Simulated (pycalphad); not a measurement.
Source of the numbers: pycalphad with the COST 507 light-alloy database (1999); pressure 1 atm. The data set is of 1999 and partly superseded. Amounts are mole fractions of atoms.

Q: Give the equilibrium state of Al-81.5Mg (at.%) at 367 °C.

A: HCP_A3, fraction 0.688, with 91.5 Mg at.%; ALMG_GAMMA, fraction 0.312, with 59.5 Mg at.%.

Q: Give the equilibrium state of Al-81.5Mg (at.%) at 487 °C.

A: LIQUID, fraction 0.605, with 74.7 Mg at.%; HCP_A3, fraction 0.395, with 91.8 Mg at.%.

Database names, with the compositions (at.%) that they take in these runs: ALMG_GAMMA: Mg 59 Al 40. HCP_A3 is hcp.
